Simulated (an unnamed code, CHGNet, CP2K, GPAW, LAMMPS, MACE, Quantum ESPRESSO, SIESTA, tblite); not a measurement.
# Amorphous 67HfO2-33GeO2 (mol %) (72 atoms) in CP2K, part 2 of 2

How do the settings of CP2K change the result for amorphous 67HfO2-33GeO2 (mol %) (72 atoms)? A plane-wave run serves as the yardstick.

Program: CP2K 2026.2; the method stands at each step. Banners, paths, timers and routine set-up lines are dropped from the logs unmarked, and long logs keep their key lines alone; longer cuts are marked.

So far. Step 2 (PBE, DZVP-UZH, 600/50 Ry, OT DIIS): Forces lie 17 % from the reference's. Step 3 (PBE, SZV-MOLOPT-SR, 600/50 Ry, OT DIIS): Against the first run (17 %), the force difference from the reference is 72 %, with 384 basis functions against 1144; this set comes with other potentials too, so the change isn't the basis's alone.

**4. PBE, DZVP-UZH, 210/50 Ry, OT DIIS**

Method: Kohn-Sham DFT, PBE, GTH-PBE pseudopotentials, Gaussian and plane waves, DZVP-MOLOPT (UZH set), orbital transformation.

File input.inp:

```
&GLOBAL
  PROJECT cell
  RUN_TYPE ENERGY_FORCE
  PRINT_LEVEL LOW
&END GLOBAL
&FORCE_EVAL
  METHOD QS
  STRESS_TENSOR ANALYTICAL
  &DFT
    BASIS_SET_FILE_NAME BASIS_MOLOPT_UZH
    POTENTIAL_FILE_NAME POTENTIAL_UZH
    &MGRID
      CUTOFF 210
      REL_CUTOFF 50
    &END MGRID
    &QS
      EPS_DEFAULT 1.0E-12
    &END QS
    &SCF
      SCF_GUESS ATOMIC
      EPS_SCF 1.0E-06
      MAX_SCF 30
      &OT
        MINIMIZER DIIS
        PRECONDITIONER FULL_ALL
        ENERGY_GAP 0.001
      &END OT
      &OUTER_SCF
        EPS_SCF 1.0E-06
        MAX_SCF 8
      &END OUTER_SCF
      &PRINT
        &RESTART OFF
        &END RESTART
      &END PRINT
    &END SCF
    &XC
      &XC_FUNCTIONAL PBE
      &END XC_FUNCTIONAL
    &END XC
    &PRINT
      &MULLIKEN ON
      &END MULLIKEN
      &HIRSHFELD ON
        SHAPE_FUNCTION DENSITY
      &END HIRSHFELD
      &MO_CUBES
        NHOMO 1
        NLUMO 4
        WRITE_CUBE F
      &END MO_CUBES
    &END PRINT
  &END DFT
  &SUBSYS
    &CELL
      A 9.97254 0.00000 0.00000
      B 0.00000 9.97254 0.00000
      C 0.00000 0.00000 9.97254
    &END CELL
    &COORD
[... 72 atom lines left out: the same atoms as in the first run ...]
    &END COORD
    &KIND Hf
      BASIS_SET DZVP-MOLOPT-PBE-GTH-q12
      POTENTIAL GTH-PBE-q12
    &END KIND
    &KIND Ge
      BASIS_SET DZVP-MOLOPT-PBE-GTH-q4
      POTENTIAL GTH-PBE-q4
    &END KIND
    &KIND O
      BASIS_SET DZVP-MOLOPT-PBE-GTH-q6
      POTENTIAL GTH-PBE-q6
    &END KIND
  &END SUBSYS
  &PRINT
    &FORCES ON
    &END FORCES
    &STRESS_TENSOR ON
    &END STRESS_TENSOR
  &END PRINT
&END FORCE_EVAL
```

Command:

```bash
OMP_NUM_THREADS=1 mpirun -np 4 cp2k.psmp -i input.inp > output.txt
```

Numbers of over 12 decimals in the logs are rounded to 6 here.

Output:

```text
CP2K| version string:                                       CP2K version 2026.2
 CP2K| Input file name                                                 input.inp
 GLOBAL| Basis set file name                                    BASIS_MOLOPT_UZH
 GLOBAL| Potential file name                                       POTENTIAL_UZH
 GLOBAL| Run type                                                   ENERGY_FORCE
 GLOBAL| Total number of message passing processes                             4
 GLOBAL| Number of threads for this process                                    1
 TOTAL NUMBERS AND MAXIMUM NUMBERS
  Total number of            - Atomic kinds:                                   3
                             - Atoms:                                         72
[... lines left out ...]
 Number of electrons:                                                        512
[... lines left out ...]
  Step     Update method    Convergence         Total energy    Change
[... lines left out ...]
  Total energy:                                             -1593.345409
[... lines left out ...]
  Step     Update method    Convergence         Total energy    Change
[... lines left out ...]
  *** SCF run converged in     9 steps ***
[... lines left out ...]
  Total energy:                                             -1593.365222
[... lines left out ...]
  outer SCF loop converged in   2 iterations or   39 steps
[... lines left out ...]
  Total Charge                                                            0.003
 !-----------------------------------------------------------------------------!
  Eigenvalues of the occupied subspace spin            1
      -2.08736397     -2.08591657     -2.07628196     -2.07307184
      -2.06466976     -2.06245521     -2.06113165     -2.06097322
      -2.06067206     -2.06066502     -2.05960022     -2.05461009
[...]
0.15770524      0.16386312      0.17447436      0.17490549
 Fermi Energy [eV] :    4.759420
  Using OT eigensolver for additional unoccupied orbitals spin            1
  Lowest Eigenvalues of the unoccupied subspace spin            1
 OT| Eigensolver reached convergence in 283 iterations
       0.24690571      0.27498371      0.29103965      0.29781416
 HOMO - LUMO gap [eV] :    1.959226
 ENERGY| Total FORCE_EVAL ( QS ) energy [hartree]          -1593.365222
 FORCES| Atomic forces [hartree/bohr]
 FORCES|   Atom     x               y               z               |f|
 FORCES|      1 -6.34306950E-03  3.68194804E-03  1.17670854E-02   1.38656255E-02
 FORCES|      2  2.24075054E-03  6.16397780E-03  7.62642175E-05   6.55907017E-03
 FORCES|      3  1.33633534E-02  2.19168232E-02 -1.64104599E-02   3.04668598E-02
[...]
FORCES|     71  8.06242455E-03  2.20606664E-03 -2.45564930E-02   2.59401382E-02
 FORCES|     72 -1.89051853E-02 -1.00172657E-02  7.87410072E-03   2.27980944E-02
 FORCES| Sum    -3.39562962E-03 -1.18350178E-03 -3.59216568E-03
 FORCES| Total atomic force                                       5.08277791E-03
 STRESS| Analytical stress tensor [bar]
 STRESS|                        x                   y                   z
 STRESS|      x       -9.90823904749E+04   1.59295136936E+04   7.44495925968E+03
 STRESS|      y        1.59295136936E+04  -5.79350583289E+04  -7.87288191102E+03
 STRESS|      z        7.44495925968E+03  -7.87288191102E+03  -3.89696895560E+04
 STRESS| 1/3 Trace                                            -6.53290461200E+04
```

Hardware: 4 MPI ranks of Arm Neoverse V1, shared host.

Numbers from this run, and their distance from the reference:

```yaml
r_m_s_force_component: 0.8299 eV/Å
r_m_s_difference_of_force_components: 170.3 meV/Å
longest_difference_of_force_vectors: 791.7 meV/Å
force_difference_over_r_m_s_force: 22.79 %
slope_of_forces_against_the_reference_s: 1.091
correlation_of_force_components: 0.9822
spacing_of_highest_filled_and_lowest_empty_level: 1.959 eV
gap_difference: -0.0958 eV
pressure: -6.533 GPa
pressure_difference: -0.7102 GPa
energy_less_the_same_level_run_s: -12.24 meV/atom
r_m_s_force_difference_from_the_same_level_run: 135.4 meV/Å
```

This is a coarse setting, run to see what it loses.

Against the first run (17 %), the force difference from the reference is 23 %: the grid matters here.

**5. Side by side**

Differences are against the plane-wave reference, forces as r.m.s. over components; share is that over the reference's r.m.s. force, slope the least-squares factor from reference forces to these. Total energies of different programs have different zeros and aren't compared.

```csv
run,"Δ force, r.m.s. (meV/Å)",share (%),slope,Δ pressure (GPa),Δ gap (eV),cores
reference,-,-,-,-,-,4
"CP2K PBE, DZVP-UZH, 600/50 Ry, OT DIIS",129,17.3,1.103,-1.10,-0.0996,4
"CP2K PBE, SZV-MOLOPT-SR, 600/50 Ry, OT DIIS (coarse)",535,71.6,1.424,2.17,-0.215,2
"CP2K PBE, DZVP-UZH, 210/50 Ry, OT DIIS (coarse)",170,22.8,1.091,-0.710,-0.0958,4
```

Rows marked coarse were listed beforehand as settings not expected to be converged; some can still land near the reference.

Within one program, basis, potentials and functional, energies share a zero. Each run against its twin at the usual cutoff or grid and solver:

```csv
run,twin,Δ energy (meV/atom),"Δ force, r.m.s. (meV/Å)"
"CP2K PBE, DZVP-UZH, 210/50 Ry, OT DIIS","DZVP-UZH, 600/50 Ry, OT DIIS",-12.2,135
```

**6. Outcome**

* nearest in forces: CP2K PBE, DZVP-UZH, 600/50 Ry, OT DIIS, 17 %

What this shows: The PBE run in local orbitals, coarse settings apart, differs by 17 % (CP2K PBE, DZVP-UZH, 600/50 Ry, OT DIIS); basis, grid and potentials can all enter. Runs with settings chosen to be coarse differ by 23 % (CP2K PBE, DZVP-UZH, 210/50 Ry, OT DIIS) to 72 % (CP2K PBE, SZV-MOLOPT-SR, 600/50 Ry, OT DIIS), their programs' other errors included. CP2K PBE, DZVP-UZH, 600/50 Ry, OT DIIS stiffens the forces by a factor of 1.10 while following their directions (correlation 0.992); the slopes of the 3 CP2K runs lie between 1.09 and 1.42. At the same functional, gaps differ from the reference's 2.06 eV by between -0.22 and -0.10 eV. In pressure, CP2K PBE, SZV-MOLOPT-SR, 600/50 Ry, OT DIIS misses by +2.2 GPa, at the same functional. The potentials hold different valence shells: 592 electrons in the reference, 512 in CP2K with SZV-MOLOPT-SR; this bears on differences. The reference's pressure holds the uncorrected Pulay stress of its 60 Ry basis, so small pressure differences, and their order, may be the reference's own error. The quench rate of 20 K/ps is many orders above laboratory rates, so the cell is likely richer in defects and strain than a real sample. The network of bonds at the start is that of the classical potential that made the cell, and needn't be the one that DFT or experiment would give. The reference's stress is far from hydrostatic: its diagonal is -9.1, -5.2, -3.1 GPa, compression counted positive. The reference's pressure of -5.8 GPa belongs to a cell and atoms that aren't relaxed at this level. The electronic-structure runs sample only Γ, in a cell whose shortest periodic width is 10 Å. Spin–orbit coupling is left out, which matters for the levels of the heavy elements.

[Also dropped from logs without a mark: logging warnings of Python, and SIESTA's first energy breakdown and zero terms.]

[Logs are printed without paths, hosts, clocks, repeated set-up lines and the standing remarks that a program may print on its own settings, such as how far it seeks lower states.]

[Hosts, paths, dates, database ids (printed as entryN), source tags and the programs' standing remarks are cut or masked in the printed files.]

[This study's Quantum ESPRESSO runs used version 7.5.]
